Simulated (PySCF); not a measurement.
Gas-phase reaction: BH₃ + 2 F ⇌ BH₂F + HF

Energies from PySCF (xtb for GFN2), thermal terms from the rigid-rotor harmonic-oscillator model, ideal gas at 1 bar. † marks an energy on the PBE0/def2-TZVP geometry and frequencies; other levels use their own. CCSD(T) freezes the core. 6-31G* has spherical d functions here. Open shells (unrestricted): F (multiplicity 2, electronic degeneracy 6); the rest are closed-shell singlets. GFN2 has no spin-polarisation term. Spin-orbit splitting is ignored; it lowers the true energy and changes the entropy of F. BH₂F: computed as isolated molecules; such fragments, hydroxides, amides, oligomers or adducts are transient or little studied in the gas. CCSD(T) isn't extrapolated to the basis-set limit; its ΔH°(298 K) is -780.3 kJ in def2-SVP and -817.0 kJ in def2-TZVPP. The harmonic model lacks anharmonicity and excited electronic states, which grow with temperature; levels with a mode under 35 cm⁻¹ are left out.

```tsv
level	ΔE electronic, kJ	ΔH°(298 K), kJ	ΔS°(298 K), J/K	ΔG°(1200 K), kJ
CCSD(T)/def2-SVP†	-792	-780	-113	-638
GFN2-xTB	-706	-698	-112	-557
HF/6-31G*	-537	-524	-113	-381
PBE/def2-TZVP†	-872	-860	-113	-717
ωB97M-V/def2-TZVP†	-836	-825	-113	-682
```
ΔH° is lowest at PBE/def2-TZVP† and highest at HF/6-31G*. No reference value is set beside these.
